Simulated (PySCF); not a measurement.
Gas-phase reaction: 2 SnHCl3 = SnCl4 + SnH2 + Cl2

Computed with PySCF (xtb for GFN2) and rigid-rotor harmonic-oscillator thermochemistry at 1 bar. † marks an energy on the PBE0/def2-TZVP geometry and frequencies; other levels use their own. MP2 and CCSD(T) freeze the core. All species are closed-shell singlets. B3LYP is the form with VWN-RPA correlation. Sn: scalar-relativistic def2 core potential, no spin-orbit coupling. SnHCl3, SnH2: computed as isolated molecules; such fragments, hydroxides, amides, oligomers or adducts are transient or little studied in the gas. MP2 isn't extrapolated to the basis-set limit. CCSD(T) isn't extrapolated to the basis-set limit.

```json
[
 {"level": "B3LYP/def2-TZVP†", "ΔH°(298 K), kJ": "397"},
 {"level": "CCSD(T)/def2-SVP†", "ΔH°(298 K), kJ": "429"},
 {"level": "CCSD(T)/def2-TZVPP†", "ΔH°(298 K), kJ": "(withheld)"},
 {"level": "GFN2-xTB", "ΔH°(298 K), kJ": "216"},
 {"level": "HF/def2-TZVP†", "ΔH°(298 K), kJ": "441"},
 {"level": "MP2/def2-SVP†", "ΔH°(298 K), kJ": "(withheld)"},
 {"level": "MP2/def2-TZVPP†", "ΔH°(298 K), kJ": "(withheld)"},
 {"level": "PBE/def2-SVP", "ΔH°(298 K), kJ": "414"},
 {"level": "PBE/def2-TZVP†", "ΔH°(298 K), kJ": "(withheld)"},
 {"level": "r2SCAN/def2-TZVP†", "ΔH°(298 K), kJ": "440"},
 {"level": "LDA/def2-TZVP†", "ΔH°(298 K), kJ": "432"}
]
```

### Question
What belongs in the gaps?

### Answer

- CCSD(T)/def2-TZVPP†, ΔH°(298 K), kJ: 427
- MP2/def2-SVP†, ΔH°(298 K), kJ: 462
- MP2/def2-TZVPP†, ΔH°(298 K), kJ: 446
- PBE/def2-TZVP†, ΔH°(298 K), kJ: 400
